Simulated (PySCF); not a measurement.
Gas-phase reaction: 2 SiH + SiH4 = c-Si3H6

Method: PySCF energies plus ideal-gas RRHO corrections (1 bar). † marks an energy on the PBE0/def2-TZVP geometry and frequencies; other levels use their own. MP2 freezes the core. 6-31G* has spherical d functions here. Open shells (unrestricted): SiH (multiplicity 2); the rest are closed-shell singlets. Spin-orbit splitting is ignored; it lowers the true energy and changes the entropy of SiH. B3LYP is the form with VWN-RPA correlation. c-Si3H6: computed as isolated molecules; such fragments, hydroxides, amides, oligomers or adducts are transient or little studied in the gas. MP2 isn't extrapolated to the basis-set limit.

| level | ΔH°(298 K), kJ |
|---|---|
| B3LYP/6-31G* | … |
| BLYP/def2-TZVP† | -452 |
| M06-2X/def2-TZVP† | … |
| MP2/def2-SVP† | -488 |
| r2SCAN/def2-TZVP† | -553 |

Problem. Some entries are withheld; supply them.

Solution. 
- B3LYP/6-31G*, ΔH°(298 K), kJ: -465
- M06-2X/def2-TZVP†, ΔH°(298 K), kJ: -504
